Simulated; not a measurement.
**Habitual settings against a tight run: Zr6Al2Fe (P1, 9 atoms in the cell)**

Self-consistent single point.

```xyz
9
Lattice="7.9446 0.0000 0.0000 -3.9723 6.8802 0.0000 0.0000 0.0000 3.3119" Properties=species:S:1:pos:R:3 pbc="T T T"
Zr     4.7700     0.0569     0.0436
Zr     1.5980     2.7704    -0.0157
Zr    -2.4361     4.1770     0.0520
Zr    -1.0010     1.7439     1.5792
Zr     2.0150    -0.0815     1.6445
Zr     2.9726     5.1132     1.7054
Al     0.0141     4.5509     1.6529
Al     3.9624     2.3240     1.6206
Fe     0.0219    -0.0139    -0.0028
```

Method: PBEsol, default PAW files made with PBE (plane waves).

Base settings: basis.ecutwfc = 420 eV; kpoints.mp_grid.grid = 3 3 7; hamiltonian.xc = pbesol; hamiltonian.pseudopotentials = {kind: paw} (the program's default PAW files); scf.occupations.method = cold; scf.occupations.width = 0.272 eV.

Tight run (finer mesh or higher cutoff; not a proven limit): basis.ecutwfc: 420 eV → 590 eV; kpoints.mp_grid.grid: 3 3 7 → 5 5 10; scf.convergence.dr2_threshold: default (1e-07 eV) → 1e-09 eV. It gave Fermi level (on the code's own zero) 12.91 eV; pressure -3.64 GPa; largest force (vector length) 0.857 eV/Å.

Quick runs, as changes from the base:
- A: the base itself
- B: basis.ecutwfc: 420 eV → 250 eV; kpoints.mp_grid.grid: 3 3 7 → 1 1 1
- C: basis.ecutwfc: 420 eV → 250 eV; kpoints.mp_grid.grid: 3 3 7 → 6 6 6; scf.occupations.method: cold → gaussian; kpoints.mp_grid.shift: default → 0.5 0.5 0.5
- D: kpoints.mp_grid.grid: 3 3 7 → 4 4 4; scf.occupations.method: cold → gaussian; scf.occupations.width: 0.272 eV → 0.5 eV
- E: basis.ecutwfc: 420 eV → 295 eV; kpoints.mp_grid.grid: 3 3 7 → 4 4 4

Energies are extrapolated to zero smearing width, which holds to low order in the width alone.

The count of work is k-points × plane waves × bands × iterations; it is no time. 

Pressures in the table are the program's without its Pulay estimate, at a fixed set of plane waves; the tight run's value above holds the estimate.

The starting cell comes from a database of computed structures (which also holds hypothetical and non-ambient phases and stackings), without a prior relaxation at this level. Its atoms were displaced at random from the sites of space group no. 189. Spin polarisation is off. In the base run, with a pressure of about -4 GPa the cell is away from its equilibrium volume at this level.

```tsv
run	energy less tight (meV/atom)	pressure less tight (GPa)	largest miss in a force vector (eV/Å)	count of work / tight
A	-1.8	0.11	0.033	0.12
B	203.2	-16.77	2.181	0.0022
C	465.9	-21.71	0.345	0.22
D	6.0	0.54	0.076	0.14
E	87.7	-5.15	0.156	0.081
```

Among the runs at the tight run's level, the energy misses run from 1.8 to 465.9 meV/atom.

Left out of this page: 1 run of the series outside the window shown, repeating another row's setting, or not comparable.

Keys are those of the program.
